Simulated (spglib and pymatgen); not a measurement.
```cif
data_B8Fe8O24
_chemical_formula_sum 'Fe8 B8 O24'
_space_group_name_H-M_alt 'P21/c'
_space_group_IT_number 14
_space_group_name_Hall '-P 2ybc'
_cell_length_a 3.14937
_cell_length_b 10.36411
_cell_length_c 12.42698
_cell_angle_alpha 90.000
_cell_angle_beta 97.543
_cell_angle_gamma 90.000
loop_
_atom_site_label
_atom_site_type_symbol
_atom_site_symmetry_multiplicity
_atom_site_Wyckoff_symbol
_atom_site_fract_x
_atom_site_fract_y
_atom_site_fract_z
_atom_site_occupancy
Fe1 Fe 4 e 0.24770 0.35690 0.00280 1
Fe2 Fe 4 e 0.28990 0.90840 0.09730 1
B1 B 4 e 0.77990 0.16740 0.13770 1
B2 B 4 e 0.62060 0.04660 0.29870 1
O1 O 4 e 0.78650 0.05760 0.07370 1
O2 O 4 e 0.80050 0.28900 0.09030 1
O3 O 4 e 0.74050 0.15800 0.24640 1
O4 O 4 e 0.60130 0.45100 0.25270 1
O5 O 4 e 0.28730 0.54560 0.08460 1
O6 O 4 e 0.21810 0.29580 0.41720 1
```

### Question
Compute the powder pattern for Cu Kα radiation (λ = 1.54184 Å).

### Answer
Simulated powder pattern, Cu Kα, λ = 1.54184 Å (kinematic, ideal powder, no thermal factors, no anomalous dispersion; the 30 strongest lines at most, above 1 %, up to 2θ = 90°):

```
2θ (°)  I/Imax (%)             hkl
------  ----------  --------------
14.38          100           (002)
16.74           11           (012)
23.30           26           (013)
26.80           11           (031)
27.72           27           (023)
29.65           25           (032)
31.58          8.2        (-1 1 2)
33.48           53        (-1 2 1)
33.91           22           (033)
34.62           13           (040)
34.97           19           (112)
35.05           19        (-1 2 2)
35.13           30           (121)
37.52           29           (015)
37.66          9.4           (042)
38.03          7.8        (-1 2 3)
38.16          7.2           (122)
38.88           16           (130)
39.27           11        (-1 1 4)
44.83           11           (114)
45.20          8.5           (035)
50.67           14        (-1 1 6)
51.63          7.6           (134)
53.03           12           (150)
54.10           10        (-1 5 2)
56.96           11        (-1 3 6)
57.56          7.4           (116)
59.11          9.5        (-2 0 2)
59.19           14           (200)
62.31           10  (145)+(-1 6 2)
```

Structure: Materials Project mp-1199904, relaxed with DFT. By spglib and pymatgen, symprec 0.01 Å.
